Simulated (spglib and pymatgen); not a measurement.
**CoTeO$_{3}$: one structure**

Space group Pnma (No. 62); a = 6.0670 Å, b = 7.5678 Å, c = 5.3972 Å, α = 90.00°, β = 90.00°, γ = 90.00°

```json
[
 {"atom": "Co", "site": "4b", "symmetry": "-1", "x": "0.0000", "y": "0.0000", "z": "0.5000"},
 {"atom": "Te", "site": "4c", "symmetry": ".m.", "x": "0.4862", "y": "0.2500", "z": "0.4877"},
 {"atom": "O", "site": "4c", "symmetry": ".m.", "x": "0.0524", "y": "0.2500", "z": "0.6607"},
 {"atom": "O", "site": "8d", "symmetry": "1", "x": "0.1824", "y": "0.0643", "z": "0.1362"}
]
```

Question: Treat the ions as point charges Co +2, Te +4, O -2: what are the Madelung potentials and the lattice sum per formula unit?

Answer: Ewald energy -172.38 eV per CoTeO3 (-16632 kJ/mol). Potentials: Co (4b) -25.20 V, Te (4c) -39.55 V, O (4c) 22.59 V, O (8d) 22.75 V (zero of potential: the cell average). This is the point-charge term alone, without repulsion, polarisation or covalency.

The structure is the DFT-relaxed one (GGA, GGA+U or r2SCAN) of Materials Project entry mp-19113. By spglib and pymatgen, symprec 0.01 Å.
